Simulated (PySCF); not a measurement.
Gas-phase reaction: 2 GeCl3 + 4 F2 → 2 GeF4 + 3 Cl2

Method: PySCF energies (xtb for GFN2) plus ideal-gas RRHO corrections (1 bar). † marks an energy on the PBE0/def2-TZVP geometry and frequencies; other levels use their own. MP2 freezes the core. 6-31G* has spherical d functions here. Open shells (unrestricted): GeCl3 (multiplicity 2); the rest are closed-shell singlets. GFN2 has no spin-polarisation term. Ge: all electrons, no relativistic terms. GeCl3: computed as isolated molecules; such fragments, hydroxides, amides, oligomers or adducts are transient or little studied in the gas. MP2 isn't extrapolated to the basis-set limit; its ΔH°(298 K) is -1915.8 kJ in def2-SVP and -2011.5 kJ in def2-TZVPP. The harmonic model lacks anharmonicity and excited electronic states, which grow with temperature; levels with a mode under 35 cm⁻¹ are left out.

```json
[
 {"level": "GFN2-xTB", "ΔE electronic, kJ": "-1371", "ΔH°(298 K), kJ": "-1363", "ΔS°(298 K), J/K": "-192", "ΔG°(600 K), kJ": "-1248"},
 {"level": "HF/6-31G*", "ΔE electronic, kJ": "-1900", "ΔH°(298 K), kJ": "-1892", "ΔS°(298 K), J/K": "-206", "ΔG°(600 K), kJ": "-1768"},
 {"level": "HF/def2-TZVP†", "ΔE electronic, kJ": "-2041", "ΔH°(298 K), kJ": "-2033", "ΔS°(298 K), J/K": "-205", "ΔG°(600 K), kJ": "-1910"},
 {"level": "M06-2X/def2-TZVP†", "ΔE electronic, kJ": "-2016", "ΔH°(298 K), kJ": "-2008", "ΔS°(298 K), J/K": "-205", "ΔG°(600 K), kJ": "-1885"},
 {"level": "MP2/def2-SVP†", "ΔE electronic, kJ": "-1924", "ΔH°(298 K), kJ": "-1916", "ΔS°(298 K), J/K": "-205", "ΔG°(600 K), kJ": "-1793"},
 {"level": "PBE/def2-TZVP†", "ΔE electronic, kJ": "-1757", "ΔH°(298 K), kJ": "-1749", "ΔS°(298 K), J/K": "-205", "ΔG°(600 K), kJ": "-1626"},
 {"level": "PBE0/def2-SVP†", "ΔE electronic, kJ": "-1748", "ΔH°(298 K), kJ": "-1740", "ΔS°(298 K), J/K": "-205", "ΔG°(600 K), kJ": "-1617"},
 {"level": "ωB97M-V/def2-TZVP†", "ΔE electronic, kJ": "-1892", "ΔH°(298 K), kJ": "-1884", "ΔS°(298 K), J/K": "-205", "ΔG°(600 K), kJ": "-1761"}
]
```
ΔH° is lowest at HF/def2-TZVP† and highest at GFN2-xTB. No reference value is set beside these.
